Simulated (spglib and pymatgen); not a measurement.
## Sr₃Sn₄Bi in I4/mcm

Space group I4/mcm (No. 140); a = 8.9990 Å, b = 8.9990 Å, c = 12.8665 Å, α = 90.00°, β = 90.00°, γ = 90.00°

| atom | site | symmetry | x | y | z |
|---|---|---|---|---|---|
| Sr | 4a | 422 | 0.0000 | 0.0000 | 0.2500 |
| Sr | 8h | m.2m | 0.1631 | 0.3369 | 0.0000 |
| Sn | 16l | ..m | 0.3560 | 0.1440 | 0.1927 |
| Bi | 4c | 4/m.. | 0.0000 | 0.0000 | 0.0000 |

Problem. Expand the sites to the full conventional cell.

Solution. 32 atoms, in fractional coordinates:

```tsv
atom	x	y	z
Sr	0.0000	0.0000	0.2500
Sr	0.0000	0.0000	0.7500
Sr	0.5000	0.5000	0.2500
Sr	0.5000	0.5000	0.7500
Sr	0.1631	0.3369	0.0000
Sr	0.1631	0.6631	0.5000
Sr	0.3369	0.1631	0.5000
Sr	0.3369	0.8369	0.0000
Sr	0.6631	0.1631	0.0000
Sr	0.6631	0.8369	0.5000
Sr	0.8369	0.3369	0.5000
Sr	0.8369	0.6631	0.0000
Sn	0.1440	0.3560	0.3073
Sn	0.1440	0.3560	0.6927
Sn	0.1440	0.6440	0.1927
Sn	0.1440	0.6440	0.8073
Sn	0.3560	0.1440	0.1927
Sn	0.3560	0.1440	0.8073
Sn	0.3560	0.8560	0.3073
Sn	0.3560	0.8560	0.6927
Sn	0.6440	0.1440	0.3073
Sn	0.6440	0.1440	0.6927
Sn	0.6440	0.8560	0.1927
Sn	0.6440	0.8560	0.8073
Sn	0.8560	0.3560	0.1927
Sn	0.8560	0.3560	0.8073
Sn	0.8560	0.6440	0.3073
Sn	0.8560	0.6440	0.6927
Bi	0.0000	0.0000	0.0000
Bi	0.0000	0.0000	0.5000
Bi	0.5000	0.5000	0.0000
Bi	0.5000	0.5000	0.5000
```

Structure: Materials Project mp-1208727, relaxed with DFT. Analysis: spglib and pymatgen, 0.01 Å.
